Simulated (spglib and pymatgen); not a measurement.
Space group P-62m (No. 189); a = b = 7.607 Å, c = 3.836 Å, α = β = 90.00°, γ = 120.00°

```tsv
atom	site	symmetry	x	y	z
Ho	3f	m2m	0.0000	0.4063	0.0000
In	3g	m2m	0.2613	0.2613	0.5000
Pt	1a	-62m	0.0000	0.0000	0.0000
Pt	2d	-6..	0.3333	0.6667	0.5000
```

Q: List the strongest reflections for Cu Kα radiation (λ = 1.54184 Å).

A: Simulated powder pattern, Cu Kα, λ = 1.54184 Å (kinematic, ideal powder, no thermal factors, no anomalous dispersion; the 30 strongest lines at most, above 1 %, up to 2θ = 90°):

```
2θ (°)  I/Imax (%)         hkl
------  ----------  ----------
23.39           15  (1 1 -2 0)
26.90           11  (1 0 -1 1)
27.07          5.0  (2 0 -2 0)
33.17           81  (1 1 -2 1)
35.94          100  (2 0 -2 1)
36.07           33  (2 1 -3 0)
41.10           53  (3 0 -3 0)
43.32           38  (2 1 -3 1)
47.40           25      (0002)
47.83          8.7  (2 2 -4 0)
49.91           11  (3 1 -4 0)
53.51          3.6  (1 1 -2 2)
53.80          3.4  (2 2 -4 1)
55.72           11  (3 1 -4 1)
60.98           14  (2 1 -3 2)
64.51           28  (3 0 -3 2)
64.86          9.3  (4 1 -5 0)
66.49           36  (3 2 -5 1)
69.62          5.9  (2 2 -4 2)
69.87          5.7  (4 1 -5 1)
71.29          7.3  (3 1 -4 2)
74.89          3.7  (3 3 -6 0)
76.43           13  (5 0 -5 1)
76.51          4.5  (4 2 -6 0)
79.00          6.7  (1 1 -2 3)
80.60         10.0  (2 0 -2 3)
81.23          5.0  (4 2 -6 1)
84.16          9.4  (4 1 -5 2)
85.34          5.6  (2 1 -3 3)
85.97          7.6  (5 1 -6 1)
```

The structure is the DFT-relaxed one (GGA, GGA+U or r2SCAN) of Materials Project entry mp-21290. By spglib and pymatgen, symprec 0.01 Å.
